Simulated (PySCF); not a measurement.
Gas-phase reaction: 2 SiHCl2 + C2H6 + CH2Cl2 ⇌ 2 CH3SiCl3 + CH4

Method: PySCF energies plus ideal-gas RRHO corrections (1 bar). † marks an energy on the PBE0/def2-TZVP geometry and frequencies; other levels use their own. MP2 freezes the core. 6-31G* has spherical d functions here. Open shells (unrestricted): SiHCl2 (multiplicity 2); the rest are closed-shell singlets. B3LYP is the form with VWN-RPA correlation. SiHCl2: computed as isolated molecules; such fragments, hydroxides, amides, oligomers or adducts are transient or little studied in the gas. MP2 isn't extrapolated to the basis-set limit; its ΔH°(298 K) is -733.4 kJ in def2-SVP and -757.7 kJ in def2-TZVPP. The harmonic model lacks anharmonicity and excited electronic states, which grow with temperature; levels with a mode under 35 cm⁻¹ are left out. Internal rotation in C2H6, CH3SiCl3 is treated as a harmonic vibration of one conformer, which makes the entropy rough.

ΔH° and ΔS° at 298 K: B3LYP/def2-TZVP† -676 kJ, -205 J/K; HF/6-31G* -624 kJ, -210 J/K; MP2/def2-SVP† -733 kJ, -205 J/K; MP2/def2-TZVPP† -758 kJ, -205 J/K; PBE/def2-SVP -673 kJ, -203 J/K; PBE0/def2-QZVP† -695 kJ, -205 J/K.

### Question
With the heat capacities included, give log10 K (1 bar) at 1200, 1400, 1600, 1800, 2000 K from B3LYP/def2-TZVP†, HF/6-31G*, MP2/def2-SVP†, MP2/def2-TZVPP†, PBE/def2-SVP, PBE0/def2-QZVP†.

### Answer
```tsv
T (K)	B3LYP/def2-TZVP†	HF/6-31G*	MP2/def2-SVP†	MP2/def2-TZVPP†	PBE/def2-SVP	PBE0/def2-QZVP†
1200	19.4	16.9	21.9	23.0	19.4	20.3
1400	15.3	13.2	17.5	18.4	15.3	16.0
1600	12.3	10.4	14.1	14.9	12.3	12.9
1800	9.9	8.2	11.6	12.3	9.9	10.5
2000	8.0	6.4	9.5	10.2	8.0	8.5
```
